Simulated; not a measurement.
A run for the program: SC-NEVPT2 on CASSCF(2,2)/cc-pVDZ on CHF3 (SMILES FC(F)F), a point of a bond scan (R = 2.944 Å).

Input for the program:
```yaml
crystal:
  periodic: [false, false, false]
  atoms:
    - {symbol: F, position_ang: [1.11385345, -0.58534346, -0.10253967]}
    - {symbol: C, position_ang: [0.00642121, 0.02741019, 0.33826931]}
    - {symbol: F, position_ang: [-1.05857462, -0.68586080, -0.05315646]}
    - {symbol: F, position_ang: [-0.06256475, 1.24010295, -0.22812539]}
    - {symbol: H, position_ang: [0.06210790, 0.26511954, 3.27184223]}
basis:
  gaussian:
    orbitals: cc-pVDZ
    pivot_positions_ang: [[1.11385345, -0.58534346, -0.10253967], [0.00642121, 0.02741019, 0.33826931], [-1.05857462, -0.68586080, -0.05315646], [-0.06256475, 1.24010295, -0.22812539], [0.06210790, 0.26511954, 3.27184223]]
magnetization: {spin_polarized: false}
correlation: {method: sc_nevpt2, electrons: outside_noble_gas, active_space: {window: {electrons: 2, orbitals: 2}}}
output: {orbitals: {seedname: ./end}}
```

The head of its log:

```
WARN dft: RAYON_NUM_THREADS=1 ignored (pool sized by the plan → 1); use --threads N
Functional definition: HF
integrals: 0.01 GiB planned
631 factors; integrals over basis functions are off by at most 3.4e-4 eV
mean field: 0.12 GiB planned
mean field evaluation 1: about -9151.9342 eV, gradient 4.4e1 eV
mean field evaluation 2: about -9152.0622 eV, gradient 4.4e1 eV
mean field evaluation 4: about -9156.5130 eV, gradient 4.3e0 eV
mean field evaluation 8: about -9156.5840 eV, gradient 4.7e-1 eV
mean field evaluation 16: about -9156.5850 eV, gradient 1.9e-6 eV
mean field -9156.58495256 eV, -336.4982904505 hartree, gradient 1.9e-6 eV, S^2 0.000000; 0 other end points of the search recorded, 0 dependent functions left out; unrestricted orbitals would lower it
reference -9156.58495256 eV, -336.4982904505 hartree; 17, 17 occupied and 44, 44 virtual orbitals, 631 factors
```

Predict the final total energy.

-337.3099 hartree.
